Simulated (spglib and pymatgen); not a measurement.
A powder of BaTbO$_{3}$ is trigonal.

Simulated powder pattern, Co Kα, λ = 1.79026 Å (kinematic, ideal powder, no thermal factors, no anomalous dispersion; the 18 strongest lines at most, above 1 %, up to 2θ = 90°):

```tsv
2θ (°)	I/Imax (%)
23.27	5.1
32.89	99
33.39	100
39.02	1.4
47.58	53
53.95	1.5
58.73	24
59.05	43
60.01	20
68.97	16
70.15	17
78.83	18
79.67	19
88.08	8.3
```

Task: What lattice and cell parameters give these lines?

Result: Centring R, a = 6.3237 Å, b = 6.3237 Å, c = 15.1528 Å, α = 90.00°, β = 90.00°, γ = 120.00°. Lines: 23.27° (0 1 -1 2), 32.89° (1 1 -2 0), 33.39° (1 0 -1 4), 39.02° (1 1 -2 3), 47.58° (0 2 -2 4), 53.95° (1 1 -2 6), 58.73° (3 0 -3 0), 59.05° (2 1 -3 4), 60.01° (0 1 -1 8), 68.97° (2 2 -4 0), 70.15° (2 0 -2 8), 78.83° (1 3 -4 4), 79.67° (1 2 -3 8), 88.08° (4 0 -4 4). The structure behind the pattern has space group R-3c, hexagonal axes (No. 167); the lines alone need not fix it.

Structure: Materials Project mp-548824, relaxed with DFT. Analysis: spglib and pymatgen, 0.01 Å.
